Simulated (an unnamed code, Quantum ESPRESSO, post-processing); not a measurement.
# Ta2NO2 MXene, 1 layer: response to a perpendicular field, part 2 of 2

Aim: how Ta2NO2 MXene, 1 layer screens a field along its normal, and what the field does to its bands.

Quantum ESPRESSO 7.5; plane-wave DFT, RPBE, GBRV ultrasoft pseudopotentials made under PBE; geometry and cross-check by the unnamed code with PAW datasets.

So far. Step 13 (Band structure: field -0.2 V/Å): Upper empty bands that drop with the field can be states of the vacuum, held by the sawtooth; they depend on the cell's width. Step 14 (Density by pp.x): The density integrates to 43.000 electrons, as the 43 of the input ask.

## 17. Polarisability from the dipole between 0 and 0.1 V/A

Numbers from this step:

| Item | Value |
| --- | --- |
| change of slope in the vacuum | 0.10000 eV/Å |
| polarisability a cell | 3.738 Å³ |
| sheet polarisability 4πα/A | 5.516 Å |

Table of change of the potential energy, second field less first by z:

| z (Å) | change of the potential energy, second field less first (eV) |
| --- | --- |
| 0 | -0.410 |
| 1 | -0.720 |
| 2 | -0.620 |
| 3 | -0.520 |
| 4 | -0.420 |
| 5 | -0.320 |
| 6 | -0.220 |
| 7 | -0.123 |
| 8 | -0.0414 |
| 9 | -0.00835 |
| 10 | -7.7e-4 |
| 11 | -9.8e-5 |
| 12 | 9.0e-4 |
| 13 | 0.00890 |
| 14 | 0.0457 |
| 15 | 0.130 |
| 16 | 0.228 |
| 17 | 0.328 |
| 18 | 0.428 |
| 19 | 0.528 |
| 20 | 0.628 |
| 21 | 0.728 |

## 18. Dipole against field

Dipole along the normal, dipole moment against applied field:

| applied field (V/Å) | dipole along the normal, dipole moment (e·Å) |
| --- | --- |
| -0.200 | -0.0519 |
| 0.000 | 0 |
| 0.100 | 0.0260 |
| 0.200 | 0.0519 |

## 19. The same in the unnamed code: field 0.1 V/Å

A second code with its own PAW datasets, on the same atoms.

Level of this step: plane-wave DFT, PBE, unnamed-code PAW (unnamed code).

input.yaml reads:

```yaml
crystal:
  lattice:
    - [3.1360860454, 0.0, 0.0]
    - [-1.5680430227, 2.7159301838, 0.0]
    - [0.0, 0.0, 21.9216887741]
  atoms:
    - { symbol: O, position: [0.3333333333, 0.6666666667, 0.3963134816] }
    - { symbol: Ta, position: [0.6666666667, 0.3333333333, 0.4456577187] }
    - { symbol: "N", position: [0.0, 0.0, 0.5000000006] }
    - { symbol: Ta, position: [0.3333333333, 0.6666666667, 0.5543422819] }
    - { symbol: O, position: [0.6666666667, 0.3333333333, 0.6036865172] }
kpoints:
  mp_grid: { grid: [12, 12, 1] }
hamiltonian:
  xc: pbe
scf:
  occupations: { method: fermi_dirac, width: 0.054 }
  convergence: { dr2_threshold: 1.0e-09 }
efield:
  axis: 3
  dipole_correction: true
  ramp_position: 0.97
  ramp_width: 0.04
  amplitude: 0.1
output:
  write_potential: true
  write_density: true
  volumetric_format: npy
```

Launch:

```sh
dft run input.yaml --threads 4 --pin off --max-ram 8192MiB --backend cpu --events-out ev --progress --plain --runs-dir out
```

The job ended after 3.1 s (4 threads of Arm Neoverse V2, shared host; peak memory 0.47 GiB).

Read from the output:

* free energy: -21387.4727 eV
* energy at zero smearing: -21387.4638 eV
* smearing term TS: 0.01778 eV
* Fermi energy: 1.385 eV
* dipole along the normal: 0.02595 e·Å

At 0.1 V/Å the unnamed code's dipole is 0.0259 e Å against 0.0260 from pw.x, under another functional.

## 20. The same in the unnamed code: field -0.1 V/Å

input.yaml, as its differences from the input of step 19:

```diff
@@ -23,3 +23,3 @@
   ramp_width: 0.04
-  amplitude: 0.1
+  amplitude: -0.1
 output:
```

The job ended after 3.1 s (4 threads; peak memory 0.47 GiB; 12 s of CPU time).

Read from the output:

- Fermi energy: 1.352 eV
- dipole along the normal: -0.02595 e·Å

## 21. Dipole against field, the unnamed code

Table of dipole along the normal, dipole moment by applied field:

| applied field (V/Å) | dipole along the normal, dipole moment (e·Å) |
| --- | --- |
| -0.1000 | -0.0259 |
| 0.0000 | 1.1e-6 |
| 0.1000 | 0.0259 |

## 22. Ground state, with mixing_mode = local-TF, mixing_beta = 0.7, electron_maxstep = 80 and nosym = True

How much does a setting matter? One run is repeated with a change.

Level of this step: plane-wave DFT, RPBE, GBRV ultrasoft pseudopotentials made under PBE (Quantum ESPRESSO 7.5). input_dft overrides the functional of the files.

f1.w0.in reads:

```
&control
  prefix = 'f1.w0'
  outdir = './out'
  pseudo_dir = './pseudo'
  calculation = 'scf'
  tprnfor = .true.
  tefield = .true.
  dipfield = .true.
/
&system
  ibrav = 0
  nat = 5
  ntyp = 3
  ecutwfc = 40
  ecutrho = 200
  input_dft = 'rpbe'
  occupations = 'smearing'
  smearing = 'fd'
  degauss = 0.004
  edir = 3
  emaxpos = 0.97
  eopreg = 0.04
  eamp = 0.00194469
  nosym = .true.
/
&electrons
  conv_thr = 1e-09
  mixing_beta = 0.7
  electron_maxstep = 80
  mixing_mode = 'local-TF'
/
ATOMIC_SPECIES
  O   15.9990  o_pbe_v1.2.uspp.F.UPF
  Ta  180.9479  ta_pbe_v1.uspp.F.UPF
  N   14.0070  n_pbe_v1.2.uspp.F.UPF
CELL_PARAMETERS angstrom
  3.13608604538426 -0.00000000000000 -0.00000000000000
  -1.56804302269213 2.71593018375665 -0.00000000000000
  -0.00000000000000 -0.00000000000000 21.92168877410000
ATOMIC_POSITIONS crystal
  O   0.333333333333 0.666666666667 0.396313481569
  Ta  0.666666666667 0.333333333333 0.445657718665
  N   0.000000000000 -0.000000000000 0.500000000648
  Ta  0.333333333333 0.666666666667 0.554342281871
  O   0.666666666667 0.333333333333 0.603686517246
K_POINTS automatic
  12 12 1 0 0 0
```

Launch:

```sh
OMP_NUM_THREADS=1 mpirun -n 4 pw.x -nk 4 -in f1.w0.in > f1.w0.out
```

Beside the run it was changed from:

| quantity | this run | unchanged run | difference |
| --- | --- | --- | --- |
| dipole along the normal (e·Å) | 0.02592 | 0.02596 | -4.2e-5 |
| free energy (eV) | -5021.190 | -5021.190 | 0 |
| SCF iterations | 21 | 11 |  |

The free energy moves by +0 meV an atom.

This run starts from superposed atoms, the unchanged one from a saved density, so their iteration counts don't compare.

The physical values in this table move by up to 0.16 %.

## 23. By hand

α = Δp/E = (0.02596 − (0.00000)) e Å / 0.1 V/Å = 0.2596 e Å²/V; times e/(4πε₀) = 14.40 V Å this is 3.738 Å³. With A = 8.517 Å², 4πα/A = 5.516 Å.

## 24. Outcome

| Quantity | Value |
| --- | --- |
| polarisability along the normal, a cell | 3.74 Å³ |
| sheet polarisability 4πα/A | 5.52 Å |
| dipole without a field | 0 e·Å |

**Reading.** The sheet answers a field with a polarisability of 3.74 Å³ a cell, or 4πα/A = 5.52 Å (RPBE, GBRV ultrasoft (made under PBE)). In pw.x the dipole follows the field linearly over the range tried. A perfect conductor 5.52 Å thick would screen alike; the outer atoms lie 4.55 Å apart. At 0.1 V/Å the sheet takes 0.552 eV off the potential drop. Quantum ESPRESSO and the unnamed code give 3.738 and 3.736 Å³ for the polarisability (pw.x from 0 and 0.1 V/Å, the unnamed code from ±0.1 V/Å, under PBE), which agree. The ions stay at their zero-field places, so this is the electrons' response alone. Without a field the sheet has no gap. Spin-orbit coupling is left out; depending on the atoms that carry the levels of interest, it can split and shift them by tenths of an eV to an eV or more. The runs have no spin polarisation although the electron count is odd.

[Logs are printed without paths, hosts, clocks, repeated set-up lines and the standing remarks that a program may print on its own settings, such as how far it seeks lower states.]

[Hosts, paths, dates, database ids (printed as entryN), source tags and the programs' standing remarks are cut or masked in the printed files.]

[Maps of the electrostatic potential energy from the unnamed code leave out the sawtooth potential of an applied field or a dipole correction, so their vacuum need not be flat; planar profiles and work functions include it.]
